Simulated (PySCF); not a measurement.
Gas-phase reaction: InCl3.NH3 + 6 H → InH3 + NH3 + 3 HCl

Method: PySCF energies plus ideal-gas RRHO corrections (1 bar). † marks an energy on the PBE0/def2-TZVP geometry and frequencies; other levels use their own. MP2 and CCSD(T) freeze the core. Open shells (unrestricted): H (multiplicity 2); the rest are closed-shell singlets. In: scalar-relativistic def2 core potential, no spin-orbit coupling. Adducts (InCl3.NH3) have no counterpoise correction, and HF, PBE, BLYP, B3LYP and PBE0 lack dispersion. InCl3.NH3, InH3: computed as isolated molecules; such fragments, hydroxides, amides, oligomers or adducts are transient or little studied in the gas. MP2 isn't extrapolated to the basis-set limit; its ΔH°(298 K) is -719.1 kJ in def2-SVP and -798.1 kJ in def2-TZVPP. CCSD(T) isn't extrapolated to the basis-set limit. The harmonic model lacks anharmonicity and excited electronic states, which grow with temperature; levels with a mode under 35 cm⁻¹ are left out. Soft modes under 120 cm⁻¹ make the harmonic entropy rough for InCl3.NH3.

ΔH° and ΔS° at 298 K: CCSD(T)/def2-SVP† -814 kJ, -115 J/K; MP2/def2-SVP† -719 kJ, -115 J/K; PBE/def2-SVP -807 kJ, -115 J/K; PBE0/def2-QZVP† -860 kJ, -115 J/K.

Task: With the heat capacities included, give log10 K (1 bar) at 1200, 1600, 1800, 2000, 2500 K from CCSD(T)/def2-SVP†, MP2/def2-SVP†, PBE/def2-SVP, PBE0/def2-QZVP†.

Result: 
```tsv
T (K)	CCSD(T)/def2-SVP†	MP2/def2-SVP†	PBE/def2-SVP	PBE0/def2-QZVP†
1200	27.0	22.9	26.7	29.0
1600	17.5	14.4	17.2	18.9
1800	14.2	11.5	14.0	15.5
2000	11.6	9.1	11.4	12.8
2500	6.8	4.8	6.7	7.7
```
